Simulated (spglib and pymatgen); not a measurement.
Simulated powder pattern, Fe Kα, λ = 1.93735 Å (kinematic, ideal powder, no thermal factors, no anomalous dispersion; the 14 strongest lines at most, above 1 %, up to 2θ = 90°):

```
2θ (°)  I/Imax (%)
------  ----------
32.46           16
40.64           24
41.82           35
41.92           25
44.29          100
50.89           92
51.88           69
60.78           62
73.07          5.7
75.70          8.4
76.50           25
80.53           17
83.95           37
87.98          5.7
```

**Question.** Pick the candidate that matches the pattern.
A) ZrFeAs, Pnma (No. 62), a = 6.5211 Å, b = 3.9109 Å, c = 7.3451 Å, α = β = γ = 90.00°
B) AgAsSe, Pnma (No. 62), a = 12.5287 Å, b = 4.0564 Å, c = 6.2661 Å, α = β = γ = 90.00°
C) Cs3AsSe4, Pnma (No. 62), a = 10.1370 Å, b = 12.0536 Å, c = 10.3297 Å, α = β = γ = 90.00°
D) Zr2As3Se, P4mm (No. 99), a = b = 3.8295 Å, c = 8.1432 Å, α = β = γ = 90.00°

**Answer.** D, Zr2As3Se, P4mm (No. 99), a = b = 3.8295 Å, c = 8.1432 Å, α = β = γ = 90.00°

Other candidates: Cs3AsSe4, DFT-relaxed, Materials Project mp-1201774; AgAsSe, DFT-relaxed, Materials Project mp-985442; ZrFeAs, DFT-relaxed, Materials Project mp-1207418.

Coordinates from mp-1215455 of the Materials Project (computed, not measured). (spglib and pymatgen; tolerance 0.01 Å.)
